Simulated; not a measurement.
Method: CAM-B3LYP-D3(BJ)/def2-TZVP run with an electronic-structure code. No frequencies were computed at this level.

Input for the program:
```yaml
crystal:
  periodic: [false, false, false]
  atoms:
    - { symbol: B, position_ang: [1.789374, -0.251532, -0.073476] }
    - { symbol: B, position_ang: [0.219558, -0.292037, 0.002625] }
    - { symbol: B, position_ang: [-1.274233, -0.696626, -0.37677] }
    - { symbol: C, position_ang: [-1.042294, 0.673787, 0.235197] }
    - { symbol: H, position_ang: [2.482216, -0.830543, 0.683334] }
    - { symbol: H, position_ang: [2.380314, 0.297945, -0.931692] }
    - { symbol: H, position_ang: [-2.180272, -1.421275, -0.420324] }
    - { symbol: H, position_ang: [-1.636245, 0.914398, 1.109424] }
    - { symbol: H, position_ang: [-0.73842, 1.60588, -0.228319] }
basis:
  gaussian: { orbitals: def2-tzvp }
hamiltonian:
  xc: cam_b3lyp
  dispersion: d3bj
relax:
  max_steps: 150
```

Output:

```
Functional definition: CAM-B3LYP
907 factors; their error is unknown
361 factors; integrals over basis functions are off by at most 6.0e-7 eV
mean field evaluation 1: about -3137.7046 eV, gradient 4.5e1 eV
mean field evaluation 2: about -3138.4677 eV, gradient 4.1e1 eV
mean field evaluation 4: about -3142.6974 eV, gradient 1.5e0 eV
mean field evaluation 8: about -3142.7047 eV, gradient 2.5e-2 eV
mean field evaluation 16: about -3142.6864 eV, gradient 1.2e-4 eV
mean field -3142.68642745 eV, -115.4915960195 hartree, gradient 4.5e-5 eV, S^2 0.000000; 0 other end points of the search recorded, 0 dependent functions left out
reference -3142.68655977 eV, -115.4916008822 hartree; 13, 13 occupied and 141, 141 virtual orbitals, 907 factors
relax step   1: F+E_penalty+E_count = -3142.79480733 eV  Δ(F+E_penalty+E_count) = +0.000e0 eV  max|allowed force component| = 5.750e-1 eV/Å  Δτ_max = 0.0000 Å  (30 SCF iters, accepted)
these checks for a lower state are left out or cut short: starts, cluster_reference, orbital_swaps, neighbouring_geometries, increment
907 factors; their error is unknown
361 factors; integrals over basis functions are off by at most 6.3e-7 eV
mean field -3142.76237656 eV, -115.4943870975 hartree, gradient 1.5e-5 eV, S^2 0.000000; 0 other end points of the search recorded, 0 dependent functions left out
reference -3142.76250961 eV, -115.4943919873 hartree; 13, 13 occupied and 141, 141 virtual orbitals, 907 factors
relax step   2: F+E_penalty+E_count = -3142.87075058 eV  Δ(F+E_penalty+E_count) = -7.594e-2 eV  max|allowed force component| = 4.792e-1 eV/Å  Δτ_max = 0.1396 Å  (35 SCF iters, accepted)
these checks for a lower state are left out or cut short: starts, cluster_reference, orbital_swaps, neighbouring_geometries, increment
907 factors; their error is unknown
361 factors; integrals over basis functions are off by at most 6.4e-7 eV
mean field evaluation 32: about -3142.7857 eV, gradient 1.2e-5 eV
mean field -3142.78573303 eV, -115.4952454323 hartree, gradient 1.2e-5 eV, S^2 0.000000; 0 other end points of the search recorded, 0 dependent functions left out
reference -3142.78586620 eV, -115.4952503262 hartree; 13, 13 occupied and 141, 141 virtual orbitals, 907 factors
relax step   3: F+E_penalty+E_count = -3142.89422422 eV  Δ(F+E_penalty+E_count) = -2.347e-2 eV  max|allowed force component| = 5.940e-1 eV/Å  Δτ_max = 0.1397 Å  (34 SCF iters, accepted)
these checks for a lower state are left out or cut short: starts, cluster_reference, orbital_swaps, neighbouring_geometries, increment
907 factors; their error is unknown
361 factors; integrals over basis functions are off by at most 6.2e-7 eV
mean field -3142.79388988 eV, -115.4955451910 hartree, gradient 1.2e-5 eV, S^2 0.000000; 0 other end points of the search recorded, 0 dependent functions left out
reference -3142.79402100 eV, -115.4955500093 hartree; 13, 13 occupied and 141, 141 virtual orbitals, 907 factors
relax step   4: F+E_penalty+E_count = -3142.90244101 eV  Δ(F+E_penalty+E_count) = -8.217e-3 eV  max|allowed force component| = 6.541e-1 eV/Å  Δτ_max = 0.1757 Å  (33 SCF iters, accepted)
these checks for a lower state are left out or cut short: starts, cluster_reference, orbital_swaps, neighbouring_geometries, increment
907 factors; their error is unknown
361 factors; integrals over basis functions are off by at most 6.3e-7 eV
mean field -3142.83240836 eV, -115.4969607189 hartree, gradient 1.0e-5 eV, S^2 0.000000; 0 other end points of the search recorded, 0 dependent functions left out
reference -3142.83254023 eV, -115.4969655649 hartree; 13, 13 occupied and 141, 141 virtual orbitals, 907 factors
relax step   5: F+E_penalty+E_count = -3142.94111197 eV  Δ(F+E_penalty+E_count) = -3.867e-2 eV  max|allowed force component| = 1.070e-1 eV/Å  Δτ_max = 0.0869 Å  (35 SCF iters, accepted)
these checks for a lower state are left out or cut short: starts, cluster_reference, orbital_swaps, neighbouring_geometries, increment
907 factors; their error is unknown
361 factors; integrals over basis functions are off by at most 6.4e-7 eV
mean field -3142.83976112 eV, -115.4972309279 hartree, gradient 2.1e-5 eV, S^2 0.000000; 0 other end points of the search recorded, 0 dependent functions left out
reference -3142.83989220 eV, -115.4972357451 hartree; 13, 13 occupied and 141, 141 virtual orbitals, 907 factors
relax step   6: F+E_penalty+E_count = -3142.94862801 eV  Δ(F+E_penalty+E_count) = -7.516e-3 eV  max|allowed force component| = 9.104e-2 eV/Å  Δτ_max = 0.0793 Å  (34 SCF iters, accepted)
these checks for a lower state are left out or cut short: starts, cluster_reference, orbital_swaps, neighbouring_geometries, increment
907 factors; their error is unknown
361 factors; integrals over basis functions are off by at most 6.4e-7 eV
mean field -3142.84355270 eV, -115.4973702658 hartree, gradient 1.9e-5 eV, S^2 0.000000; 0 other end points of the search recorded, 0 dependent functions left out
reference -3142.84368350 eV, -115.4973750727 hartree; 13, 13 occupied and 141, 141 virtual orbitals, 907 factors
relax step   7: F+E_penalty+E_count = -3142.95252790 eV  Δ(F+E_penalty+E_count) = -3.900e-3 eV  max|allowed force component| = 8.302e-2 eV/Å  Δτ_max = 0.0556 Å  (34 SCF iters, accepted)
these checks for a lower state are left out or cut short: starts, cluster_reference, orbital_swaps, neighbouring_geometries, increment
907 factors; their error is unknown
361 factors; integrals over basis functions are off by at most 6.7e-7 eV
mean field evaluation 64: about -3142.8352 eV, gradient 5.2e-4 eV
mean field -3142.83518316 eV, -115.4970626909 hartree, gradient 1.0e-5 eV, S^2 0.000000; 0 other end points of the search recorded, 0 dependent functions left out
reference -3142.83531465 eV, -115.4970675230 hartree; 13, 13 occupied and 141, 141 virtual orbitals, 907 factors
relax step   8: F+E_penalty+E_count = -3142.94439622 eV  Δ(F+E_penalty+E_count) = +8.132e-3 eV  max|allowed force component| = 4.121e-1 eV/Å  Δτ_max = 0.1163 Å  (34 SCF iters, rejected (line search))
these checks for a lower state are left out or cut short: starts, cluster_reference, orbital_swaps, neighbouring_geometries, increment
907 factors; their error is unknown
361 factors; integrals over basis functions are off by at most 6.5e-7 eV
mean field -3142.84584685 eV, -115.4974545744 hartree, gradient 1.9e-5 eV, S^2 0.000000; 0 other end points of the search recorded, 0 dependent functions left out
reference -3142.84597778 eV, -115.4974593860 hartree; 13, 13 occupied and 141, 141 virtual orbitals, 907 factors
relax step   9: F+E_penalty+E_count = -3142.95494143 eV  Δ(F+E_penalty+E_count) = -2.414e-3 eV  max|allowed force component| = 3.865e-2 eV/Å  Δτ_max = 0.0445 Å  (33 SCF iters, accepted)
these checks for a lower state are left out or cut short: starts, cluster_reference, orbital_swaps, neighbouring_geometries, increment
907 factors; their error is unknown
361 factors; integrals over basis functions are off by at most 6.5e-7 eV
mean field -3142.84594042 eV, -115.4974580128 hartree, gradient 2.0e-5 eV, S^2 0.000000; 0 other end points of the search recorded, 0 dependent functions left out
reference -3142.84607134 eV, -115.4974628241 hartree; 13, 13 occupied and 141, 141 virtual orbitals, 907 factors
relax step  10: F+E_penalty+E_count = -3142.95507095 eV  Δ(F+E_penalty+E_count) = -1.295e-4 eV  max|allowed force component| = 2.267e-2 eV/Å  Δτ_max = 0.0063 Å  (35 SCF iters, accepted)
these checks for a lower state are left out or cut short: starts, cluster_reference, orbital_swaps, neighbouring_geometries, increment
907 factors; their error is unknown
361 factors; integrals over basis functions are off by at most 6.5e-7 eV
mean field -3142.84600146 eV, -115.4974602560 hartree, gradient 2.1e-5 eV, S^2 0.000000; 0 other end points of the search recorded, 0 dependent functions left out
reference -3142.84613233 eV, -115.4974650657 hartree; 13, 13 occupied and 141, 141 virtual orbitals, 907 factors
relax step  11: F+E_penalty+E_count = -3142.95516718 eV  Δ(F+E_penalty+E_count) = -9.622e-5 eV  max|allowed force component| = 2.401e-2 eV/Å  Δτ_max = 0.0088 Å  (36 SCF iters, accepted)
these checks for a lower state are left out or cut short: starts, cluster_reference, orbital_swaps, neighbouring_geometries, increment
907 factors; their error is unknown
361 factors; integrals over basis functions are off by at most 6.5e-7 eV
mean field -3142.84604071 eV, -115.4974616987 hartree, gradient 2.1e-5 eV, S^2 0.000000; 0 other end points of the search recorded, 0 dependent functions left out
reference -3142.84617158 eV, -115.4974665080 hartree; 13, 13 occupied and 141, 141 virtual orbitals, 907 factors
relax step  12: F+E_penalty+E_count = -3142.95519636 eV  Δ(F+E_penalty+E_count) = -2.918e-5 eV  max|allowed force component| = 1.800e-2 eV/Å  Δτ_max = 0.0021 Å  (36 SCF iters, accepted)
these checks for a lower state are left out or cut short: starts, cluster_reference, orbital_swaps, neighbouring_geometries, increment
907 factors; their error is unknown
361 factors; integrals over basis functions are off by at most 6.5e-7 eV
mean field evaluation 96: about -3142.8627 eV, gradient 3.8e-1 eV
mean field -3142.84606480 eV, -115.4974625839 hartree, gradient 2.1e-5 eV, S^2 0.000000; 0 other end points of the search recorded, 0 dependent functions left out
reference -3142.84619567 eV, -115.4974673931 hartree; 13, 13 occupied and 141, 141 virtual orbitals, 907 factors
relax step  13: F+E_penalty+E_count = -3142.95521467 eV  Δ(F+E_penalty+E_count) = -1.830e-5 eV  max|allowed force component| = 1.030e-2 eV/Å  Δτ_max = 0.0013 Å  (36 SCF iters, accepted)
these checks for a lower state are left out or cut short: starts, cluster_reference, orbital_swaps, neighbouring_geometries, increment
907 factors; their error is unknown
361 factors; integrals over basis functions are off by at most 6.5e-7 eV
mean field -3142.84608561 eV, -115.4974633484 hartree, gradient 2.1e-5 eV, S^2 0.000000; 0 other end points of the search recorded, 0 dependent functions left out
reference -3142.84621648 eV, -115.4974681578 hartree; 13, 13 occupied and 141, 141 virtual orbitals, 907 factors
relax step  14: F+E_penalty+E_count = -3142.95523163 eV  Δ(F+E_penalty+E_count) = -1.696e-5 eV  max|allowed force component| = 7.393e-3 eV/Å  Δτ_max = 0.0021 Å  (35 SCF iters, accepted)
907 factors; their error is unknown
361 factors; integrals over basis functions are off by at most 6.5e-7 eV
mean field evaluation 128: about -3142.8461 eV, gradient 6.6e-3 eV
mean field -3142.84608561 eV, -115.4974633484 hartree, gradient 2.1e-5 eV, S^2 0.000000; 1 other end points of the search recorded, 0 dependent functions left out
reference -3142.84621648 eV, -115.4974681578 hartree; 13, 13 occupied and 141, 141 virtual orbitals, 907 factors
Total energy: -3142.95536250 eV, -115.5014792003 hartree
Atom 0 at     1.783927    -0.215460    -0.096883 Å, force    -0.000838     0.000417     0.000670 eV/Å
Atom 1 at     0.180476    -0.436363    -0.039494 Å, force    -0.000881     0.007032    -0.002531 eV/Å
Atom 2 at    -1.299523    -0.749310    -0.328863 Å, force    -0.000572    -0.000260     0.001198 eV/Å
Atom 3 at    -1.036683     0.630693     0.193624 Å, force    -0.001898    -0.007393     0.002744 eV/Å
Atom 4 at     2.520138    -0.821654     0.618676 Å, force    -0.001353    -0.000690     0.000536 eV/Å
Atom 5 at     2.283232     0.538720    -0.875173 Å, force     0.000507     0.000320    -0.000389 eV/Å
Atom 6 at    -2.284501    -1.391367    -0.277542 Å, force     0.002026     0.000676    -0.001078 eV/Å
Atom 7 at    -1.800373     1.012179     0.861790 Å, force     0.002902     0.004157    -0.000640 eV/Å
Atom 8 at    -0.346695     1.432559    -0.056135 Å, force     0.000108    -0.004259    -0.000510 eV/Å
Dipole moment:    -0.091177     0.273439     0.120406 e Å
```

Cost: around 90 core-seconds (rough).
